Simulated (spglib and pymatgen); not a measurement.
# Co(TePd)2: a form to analyse

An unreduced description of a crystal follows.

```yaml
crystal:
  lattice:
    - [-6.03731, 9.45486, -1.14296]
    - [0.36078, 7.60094, -2.99555]
    - [3.27534, 1.97368, -5.76034]
  atoms:
    - { symbol: Co, position: [0.63615, 0.78322, 0.13763] }
    - { symbol: Co, position: [0.13615, 0.78322, 0.63763] }
    - { symbol: Pd, position: [0.25511, 0.02088, 0.54335] }
    - { symbol: Pd, position: [0.51719, 0.54556, 0.23191] }
    - { symbol: Pd, position: [0.01719, 0.75880, 0.30543] }
    - { symbol: Pd, position: [0.75511, 0.80764, 0.46983] }
    - { symbol: Te, position: [0.67074, 0.64074, 0.88800] }
    - { symbol: Te, position: [0.17074, 0.35652, 0.95644] }
    - { symbol: Te, position: [0.10156, 0.92570, 0.88726] }
    - { symbol: Te, position: [0.60156, 0.20992, 0.81882] }
```

### Question
Determine the space group and list the independent atoms.

### Answer
Orthorhombic, point group mmm, Pearson symbol oI20; the primitive cell holds 10 atoms. Sites, in one of the equivalent choices of origin:

Space group Ibam (No. 72); a = 6.299 Å, b = 11.151 Å, c = 5.216 Å, α = β = γ = 90.00°

```json
[
 {"atom": "Co", "site": "4a", "symmetry": "222", "x": "0.0000", "y": "0.0000", "z": "0.2500"},
 {"atom": "Te", "site": "8j", "symmetry": "..m", "x": "0.2154", "y": "0.1421", "z": "0.0000"},
 {"atom": "Pd", "site": "8j", "symmetry": "..m", "x": "0.1310", "y": "0.3934", "z": "0.0000"}
]
```

Structure: Materials Project mp-12465, relaxed with DFT. Worked out with spglib and pymatgen to 0.01 Å.
